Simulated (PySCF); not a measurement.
Gas-phase reaction: GaNH₂ + 2 H₂ ⇌ GaH₃.NH₃

Energies from PySCF, thermal terms from the rigid-rotor harmonic-oscillator model, ideal gas at 1 bar. † marks an energy on the PBE0/def2-TZVP geometry and frequencies; other levels use their own. CCSD(T) freezes the core. 6-31G* has spherical d functions here. All species are closed-shell singlets. B3LYP is the form with VWN-RPA correlation. Ga: all electrons, no relativistic terms. Adducts (GaH₃.NH₃) have no counterpoise correction, and HF, PBE, BLYP, B3LYP and PBE0 lack dispersion. GaNH₂, GaH₃.NH₃: computed as isolated molecules; such fragments, hydroxides, amides, oligomers or adducts are transient or little studied in the gas. CCSD(T) isn't extrapolated to the basis-set limit; its ΔH°(298 K) is -119.8 kJ in def2-SVP and -103.8 kJ in def2-TZVPP. The harmonic model lacks anharmonicity and excited electronic states, which grow with temperature; levels with a mode under 35 cm⁻¹ are left out. Soft modes under 120 cm⁻¹ make the harmonic entropy rough for GaH₃.NH₃.

ΔH° and ΔS° at 298 K: B3LYP/def2-TZVP† -65 kJ, -229 J/K; CCSD(T)/def2-TZVPP† -104 kJ, -229 J/K; HF/6-31G* -119 kJ, -226 J/K; HF/def2-TZVP† -99 kJ, -229 J/K; M06-2X/def2-TZVP† -77 kJ, -229 J/K; PBE0/def2-TZVP -103 kJ, -229 J/K.

Problem. With the heat capacities included, give log10 K (1 bar) at 800, 1000, 1200, 1400, 2500 K from B3LYP/def2-TZVP†, CCSD(T)/def2-TZVPP†, HF/6-31G*, HF/def2-TZVP†, M06-2X/def2-TZVP†, PBE0/def2-TZVP.

Solution. 
| T (K) | B3LYP/def2-TZVP† | CCSD(T)/def2-TZVPP† | HF/6-31G* | HF/def2-TZVP† | M06-2X/def2-TZVP† | PBE0/def2-TZVP |
|---|---|---|---|---|---|---|
| 800 | -8.0 | -5.5 | -4.4 | -5.8 | -7.3 | -5.5 |
| 1000 | -8.9 | -6.9 | -6.0 | -7.2 | -8.3 | -6.9 |
| 1200 | -9.5 | -7.8 | -7.1 | -8.0 | -9.0 | -7.8 |
| 1400 | -9.9 | -8.4 | -7.8 | -8.6 | -9.4 | -8.4 |
| 2500 | -10.7 | -9.9 | -9.5 | -10.0 | -10.4 | -9.9 |
